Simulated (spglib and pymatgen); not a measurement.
Space group Fm-3c (No. 226); a = b = c = 12.2118 Å, α = β = γ = 90.00°

```csv
atom,site,symmetry,x,y,z
Eu,8a,432,0.2500,0.2500,0.2500
Zn,96i,m..,0.0000,0.1781,0.1220
Zn,8b,m-3.,0.0000,0.0000,0.0000
```

Primitive lattice vectors (Å):
```
0.0000  6.1059  6.1059
6.1059  0.0000  6.1059
6.1059  6.1059  0.0000
```

Compute the reciprocal basis b1, b2, b3 (a_i·b_j = 2π δ_ij).

rows in 1/Å:
```
-0.5145   0.5145   0.5145
 0.5145  -0.5145   0.5145
 0.5145   0.5145  -0.5145
```

Zone volume 0.5448 Å⁻³.

How many irreducible k-points remain of a Γ-centred 6×6×6 mesh, with time reversal?

16 of 216.

Coordinates from mp-669703 of the Materials Project (computed, not measured). Worked out with spglib and pymatgen to 0.01 Å.
